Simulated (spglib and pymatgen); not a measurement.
## SmInNi in P-62m

```cif
data_In3Ni3Sm3
_chemical_formula_sum 'Sm3 In3 Ni3'
_space_group_name_H-M_alt 'P-62m'
_space_group_IT_number 189
_space_group_name_Hall 'P -6 -2'
_cell_length_a 7.49801
_cell_length_b 7.49801
_cell_length_c 3.84257
_cell_angle_alpha 90.000
_cell_angle_beta 90.000
_cell_angle_gamma 120.000
loop_
_atom_site_label
_atom_site_type_symbol
_atom_site_symmetry_multiplicity
_atom_site_Wyckoff_symbol
_atom_site_fract_x
_atom_site_fract_y
_atom_site_fract_z
_atom_site_occupancy
Sm1 Sm 3 g 0.58553 0.58553 0.50000 1
In1 In 3 f 0.24965 0.24965 0.00000 1
Ni1 Ni 2 c 0.33333 0.66667 0.00000 1
Ni2 Ni 1 b 0.00000 0.00000 0.50000 1
```

What layers does a cut along (100) meet, and what is the surface unit cell?

Surface mesh 3.843 Å × 7.498 Å, angle 90.0°, area 28.81 Å². The stacking repeats (up to a lateral shift) every 6.493 Å. Layers (atoms within 0.1 Å grouped), per mesh:

```tsv
layer	height (Å)	atoms	gap to next (Å)
1	0.00	In	0.54
2	0.54	Ni	0.53
3	1.07	Sm	1.11
4	2.18	Sm	0.53
5	2.71	Ni	0.54
6	3.25	In	1.62
7	4.87	In Ni Sm	1.62
```

The structure is the DFT-relaxed one (GGA, GGA+U or r2SCAN) of Materials Project entry mp-1078856. By spglib and pymatgen, symprec 0.01 Å.
